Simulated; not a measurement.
A self-consistent single point of Ge (R-3m, 2 atoms in the cell) with the unnamed code.

Computed with PBE (plane waves, PAW; the unnamed code).

The change in words: lattice scaled by 0.98; kpoints.mp_grid.grid: 8 8 8 → 16 16 16; scf.occupations.width: 0.0007 Ry → 0.0037 Ry. Reference geometry:
```xyz
2
Lattice="0.0000 2.8431 2.8431 2.8431 0.0000 2.8431 2.8431 2.8431 0.0000" Properties=species:S:1:pos:R:3 pbc="T T T"
Ge     0.0289     0.0289     0.0289
Ge     1.4216     1.4216     1.4216
```

Reference input (self-consistent single point, DFT, PBE, plane waves, default PAW files): basis.ecutwfc = 30.9 Ry; kpoints.mp_grid.grid = 8 8 8; hamiltonian.xc = pbe; hamiltonian.pseudopotentials = {kind: paw} (the program's default PAW files); scf.occupations.method = fermi_dirac; scf.occupations.width = 0.0007 Ry. This run's input differs from it in these lines:

Input for the unnamed code:
```diff
@@ -2,8 +2,8 @@
   lattice:
-    - [0.00000000, 2.84314500, 2.84314500]
-    - [2.84314500, 0.00000000, 2.84314500]
-    - [2.84314500, 2.84314500, 0.00000000]
+    - [0.00000000, 2.78628200, 2.78628200]
+    - [2.78628200, 0.00000000, 2.78628200]
+    - [2.78628200, 2.78628200, 0.00000000]
   atoms:
-    - { symbol: Ge, position_ang: [0.02886929, 0.02886929, 0.02886929] }
-    - { symbol: Ge, position_ang: [1.42157250, 1.42157250, 1.42157250] }
+    - { symbol: Ge, position_ang: [0.02829191, 0.02829191, 0.02829191] }
+    - { symbol: Ge, position_ang: [1.39314100, 1.39314100, 1.39314100] }
 basis:
@@ -11,3 +11,3 @@
 kpoints:
-  mp_grid: { grid: [8, 8, 8] }
+  mp_grid: { grid: [16, 16, 16] }
 hamiltonian:
@@ -16,3 +16,3 @@
 scf:
-  occupations: { method: fermi_dirac, width: 0.0007 Ry }
+  occupations: { method: fermi_dirac, width: 0.0037 Ry }
 output:
```

The program printed (abridged):

```
SCF iter   1: F=—  HF=-8589.856248 eV  |F-HF|=—  |Δ(HF+E_count)|=         —  Δρ=1.08e-3  dr2=4.09e-4  ethr=1.77e-3  ⟨swp⟩=6.0  Hψ=35998  notcnv=0
all-band conjugate gradients solve this SCF's bands
preconditioner: auto → none
SCF iter   2: F=—  HF=-8589.855722 eV  |F-HF|=—  |Δ(HF+E_count)|=   5.26e-4  Δρ=8.59e-4  dr2=1.48e-4  ethr=1.46e-6  ⟨swp⟩=2.0  Hψ=16302  notcnv=0
SCF iter   3: F=—  HF=-8589.855683 eV  |F-HF|=—  |Δ(HF+E_count)|=   3.91e-5  Δρ=3.94e-4  dr2=3.07e-5  ethr=5.27e-7  ⟨swp⟩=2.0  Hψ=13343  notcnv=0
SCF iter   4: F=—  HF=-8589.855718 eV  |F-HF|=—  |Δ(HF+E_count)|=   3.53e-5  Δρ=9.84e-5  dr2=2.54e-6  ethr=1.10e-7  ⟨swp⟩=2.0  Hψ=13358  notcnv=0
SCF iter   5: F=—  HF=-8589.855715 eV  |F-HF|=—  |Δ(HF+E_count)|=   2.80e-6  Δρ=2.50e-5  dr2=1.26e-7  ethr=9.06e-9  ⟨swp⟩=2.0  Hψ=13357  notcnv=0
SCF iter   6: F=-8589.855715 eV  HF=-8589.855715 eV  |F-HF|=8.05e-9  |Δ(HF+E_count)|=   1.04e-7  Δρ=5.61e-6  dr2=6.35e-9  ethr=3.57e-10  ⟨swp⟩=4.9  Hψ=32479  notcnv=0
SCF 1 converged in 6 iterations: F = -8589.855715 eV  dr2 = 6.35e-9
Free energy (F): -8589.855715 eV
Internal energy: -8589.855524 eV  (E = F + TS)
E sigma→0 (E₀):  -8589.855620 eV
Entropy (-TS):   -0.000191 eV (-0.096 meV/atom)
Fermi energy:    9.390223 eV
--- Forces (eV/Å), atoms counted from 1 ---
  atom   1  Ge    -0.38890967    -0.38890967    -0.38890967
  atom   2  Ge     0.38890967     0.38890967     0.38890967
--- Stress (GPa, compression-positive) ---
        7.587171       1.222146       1.222146
        1.222146       7.587171       1.222146
        1.222146       1.222146       7.587171
  P = ⅓ Tr σ = 7.5872 GPa (75.872 kbar)
  The stress holds the Pulay correction. Without it, at fixed plane waves, as pw.x and ABINIT print it: P = 7.5594 GPa
```

The run converged in 6 iterations. Against the reference run the free energy rises by 36.5 meV/atom, the pressure goes from 2.67 to 7.59 GPa and the largest force goes from 0.586 to 0.674 eV/Å.

The starting cell has typed, rounded lattice constants, without a prior relaxation at this level. Its lattice was rescaled by up to half a per cent. One atom was moved a little off its site on purpose. For this run, on top of that: lattice scaled by 0.98. With a pressure of about 8 GPa the cell is away from its equilibrium volume at this level. The unnamed code's pressure includes its estimate of the finite-basis (Pulay) stress.
